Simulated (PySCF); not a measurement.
Ligand exchange on a metal centre used in film growth or etching (Nb F-OH). All species are isolated molecules in the gas phase. One relaxed conformer stands for each flexible species; it need not be the lowest.

These are B3LYP-D3(BJ)/def2-TZVP // r2SCAN-D4/def2-SVP (PySCF 2.14.0) values and carry that method's errors. All candidates: neutral, multiplicity 1. B3LYP has the VWN-RPA correlation part, as in Gaussian. 

| Property | Result |
|---|---|
| HOMO | -9.03 eV |
| HOMO–LUMO gap | 6.93 eV |
| LUMO | -2.10 eV |

Q: Which member has these values?
A) [Nb(F)(OH)4]
B) [Nb(OH)5]
C) [Nb(F)4(OH)]
D) [Nb(F)5]

A: A, [Nb(F)(OH)4]. The others give [Nb(OH)5]: -8.33 eV, 6.45 eV, -1.88 eV; [Nb(F)5]: -12.00 eV, 8.20 eV, -3.80 eV; [Nb(F)4(OH)]: -10.96 eV, 7.85 eV, -3.11 eV
